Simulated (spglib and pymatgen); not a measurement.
A powder of SmSnAu is hexagonal.

Simulated powder pattern, Ag Kα, λ = 0.560885 Å (kinematic, ideal powder, no thermal factors, no anomalous dispersion; the 18 strongest lines at most, above 1 %, up to 2θ = 30°):

```
2θ (°)  I/Imax (%)
------  ----------
8.31            11
8.88           8.6
11.44          100
13.60           74
14.76          2.7
15.96           12
16.67           14
17.81           31
21.58           41
22.47           32
23.67           16
25.13          3.4
26.35          9.7
27.40          9.9
28.67          2.3
29.09           16
29.77          6.6
29.78           13
```

Q: What lattice and cell parameters give these lines?

A: Centring P, a = b = 4.736 Å, c = 7.738 Å, α = β = 90.00°, γ = 120.00°. Lines: 8.31° (0002), 8.88° (1 0 -1 1), 11.44° (1 0 -1 2), 13.60° (1 1 -2 0), 14.76° (1 0 -1 3), 15.96° (1 1 -2 2), 16.67° (0004), 17.81° (2 0 -2 2), 21.58° (1 1 -2 4), 22.47° (2 1 -3 2), 23.67° (3 0 -3 0), 25.13° (3 0 -3 2), 26.35° (1 0 -1 6), 27.40° (2 2 -4 0), 28.67° (1 1 -2 6), 29.09° (3 0 -3 4), 29.77° (2 0 -2 6), 29.78° (3 1 -4 2). The structure behind the pattern has space group P6₃/mmc (No. 194); the lines alone need not fix it.

Coordinates from mp-1077233 of the Materials Project (computed, not measured). By spglib and pymatgen, symprec 0.01 Å.
